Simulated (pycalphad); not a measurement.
Effect of Zn content in Sn-Zn

All values are pycalphad results on the COST 507 light-alloy database (1999) (1 atm), not direct measurements. The database dates from 1999; later assessments differ in places, in temperatures and in the compounds included. Amounts are mole fractions of atoms.

| alloy | liquidus (K) | first solid | solidus (K) | phases at 470 K |
|---|---|---|---|---|
| Sn-6.679Zn (wt.%) | 476 | BCT_A5 | 472 | BCT_A5 0.89, HCP_ZN 0.11 |
| Sn-22.49Zn (wt.%) | 564 | HCP_ZN | 472 | BCT_A5 0.66, HCP_ZN 0.34 |
| Sn-31.93Zn (wt.%) | ? | HCP_ZN | 472 | ? |
| Sn-86.36Zn (wt.%) | 663 | HCP_ZN | 472 | HCP_ZN 0.92, BCT_A5 0.08 |

### Question
What belongs in the gaps?

### Answer

- Sn-31.93Zn (wt.%), liquidus (K): 598
- Sn-31.93Zn (wt.%), phases at 470 K: BCT_A5 0.54, HCP_ZN 0.46

HCP_ZN is hcp (Zn); BCT_A5 is bct (Sn).
